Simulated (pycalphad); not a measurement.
All values are pycalphad results on the COST 507 light-alloy database (1999) (1 atm), not direct measurements. These are 1990s assessments: newer ones move some temperatures and phases. Amounts are mole fractions of atoms.

Give the equilibrium state of Al-72Zr (wt.%) at 1650 K.


```
T = 1650.00 K, P = 101325 Pa, N = 1 mol of atoms
G = -128360 J/mol, H = -3362 J/mol, S = 75.76 J/(mol K)  (SER reference)
chemical potentials (J/mol): Al -127769, Zr -129137
phase             fraction      x(Al)      x(Zr)
AL3ZR2              0.7943     0.6000     0.4000
AL4ZR5              0.2057     0.4444     0.5556
```

Give the equilibrium state of Al-72Zr (wt.%) at 1450 K.

AL3ZR2, fraction 0.680, with 69.3 Zr wt.%; ALZR, fraction 0.320, with 77.2 Zr wt.%.

Database names, with the compositions (at.%) that they take in these runs: AL3ZR2: Al 60 Zr 40; AL4ZR5: Zr 56 Al 44; ALZR: Al 50 Zr 50.
